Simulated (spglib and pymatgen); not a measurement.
SrV4O10: a form to analyse

SrV₄O₁₀: triclinic, a = 6.1300 Å, b = 7.3504 Å, c = 8.9530 Å, α = 89.90°, β = 87.87°, γ = 72.61°.

**Question.** Give the spacings of the planes (-1 2 0) and (2 -1 3) and the angle between them.

**Answer.** d(-1 2 0) = 2.675 Å, d(2 -1 3) = 1.927 Å, angle between normals 133.1°; both lie in the zone [2 1 -1].

**Question.** Compute d for (2 -1 -1) and (233) and their interplanar angle.

**Answer.** d(2 -1 -1) = 2.342 Å, d(233) = 1.771 Å, angle between normals 93.4°; both lie in the zone [0 -1 1].

**Question.** Give the spacings of the planes (001) and (010) and the angle between them.

**Answer.** d(001) = 8.946 Å, d(010) = 7.014 Å, angle between normals 89.4°; both lie in the zone [-1 0 0].

Coordinates from mp-772957 of the Materials Project (computed, not measured). (spglib and pymatgen; tolerance 0.01 Å.)
